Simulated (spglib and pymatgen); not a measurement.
CaIn₄Pd: orthorhombic, a = 4.5052 Å, b = 16.7552 Å, c = 7.5461 Å, α = 90.00°, β = 90.00°, γ = 90.00°.

Problem. Compute d for (1 2 -1) and (133) and their interplanar angle.

Solution. d(1 2 -1) = 3.512 Å, d(133) = 2.044 Å, angle between normals 82.6°; both lie in the zone [9 -4 1].

Problem. Give the spacings of the planes (031) and (-2 -1 3) and the angle between them.

Solution. d(031) = 4.489 Å, d(-2 -1 3) = 1.670 Å, angle between normals 71.7°; both lie in the zone [5 -1 3].

Problem. Compute d for (012) and (-1 2 2) and their interplanar angle.

Solution. d(012) = 3.681 Å, d(-1 2 2) = 2.734 Å, angle between normals 38.9°; both lie in the zone [-2 -2 1].

The structure is the DFT-relaxed one (GGA, GGA+U or r2SCAN) of Materials Project entry mp-20108. Analysis: spglib and pymatgen, 0.01 Å.
